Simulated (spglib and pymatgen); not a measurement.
Simulated powder pattern, Fe Kα, λ = 1.93735 Å (kinematic, ideal powder, no thermal factors, no anomalous dispersion; the 14 strongest lines at most, above 1 %, up to 2θ = 90°):

```
2θ (°)  I/Imax (%)
------  ----------
13.86           23
26.68           24
27.90           32
32.33           17
35.32           18
46.36           22
46.39           21
48.62           11
54.97           51
54.99          100
55.01           51
57.64           70
57.69           22
67.67           13
```

Pick the candidate that matches the pattern.
(A) PrMg3Ni8, R3m, hexagonal axes (No. 160), a = b = 4.9223 Å, c = 24.0924 Å, α = β = 90.00°, γ = 120.00°
(B) Pr2MgPd2, P4/mbm (No. 127), a = b = 7.7613 Å, c = 4.0434 Å, α = β = γ = 90.00°
(C) Pr(Ni2B)6, Cmc2₁ (No. 36), a = 9.5072 Å, b = 7.3359 Å, c = 10.9893 Å, α = β = γ = 90.00°
(D) Pr3(GaNi2)2, C2/m (No. 12), a = 9.9539 Å, b = 4.1010 Å, c = 8.0840 Å, α = γ = 90.00°, β = 98.94°

A, PrMg3Ni8, R3m, hexagonal axes (No. 160), a = b = 4.9223 Å, c = 24.0924 Å, α = β = 90.00°, γ = 120.00°

Other candidates: Pr2MgPd2, DFT-relaxed, Materials Project mp-1205716; Pr(Ni2B)6, DFT-relaxed, Materials Project mp-1201639; Pr3(GaNi2)2, DFT-relaxed, Materials Project mp-1205884.

Coordinates from mp-1219993 of the Materials Project (computed, not measured). (spglib and pymatgen; tolerance 0.01 Å.)
